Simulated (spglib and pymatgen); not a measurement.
Simulated powder pattern, Fe Kα, λ = 1.93735 Å (kinematic, ideal powder, no thermal factors, no anomalous dispersion; the 14 strongest lines at most, above 1 %, up to 2θ = 90°):

```csv
2θ (°),I/Imax (%)
22.37,6.3
34.41,27
39.27,12
45.66,26
53.04,23
53.19,100
61.77,3.6
67.95,5.6
68.08,6.1
71.19,2.3
72.53,14
84.46,19
85.74,3.2
88.42,2.6
```

Task: Which structure gives this pattern?
(A) ZnS, P6₃mc (No. 186), a = b = 3.8080 Å, c = 18.6787 Å, α = β = 90.00°, γ = 120.00°
(B) ZnS, P6₃mc (No. 186), a = b = 3.8089 Å, c = 12.4526 Å, α = β = 90.00°, γ = 120.00°
(C) HfN, Fm-3m (No. 225), a = b = c = 4.5117 Å, α = β = γ = 90.00°
(D) HfZn3, P6₃/mmc (No. 194), a = b = 5.7652 Å, c = 4.3389 Å, α = β = 90.00°, γ = 120.00°

Result: D, HfZn3, P6₃/mmc (No. 194), a = b = 5.7652 Å, c = 4.3389 Å, α = β = 90.00°, γ = 120.00°

Other candidates: ZnS, DFT-relaxed, Materials Project mp-9946; ZnS, DFT-relaxed, Materials Project mp-10281; HfN, DFT-relaxed, Materials Project mp-2828.

Structure: Materials Project mp-866108, relaxed with DFT. (spglib and pymatgen; tolerance 0.01 Å.)
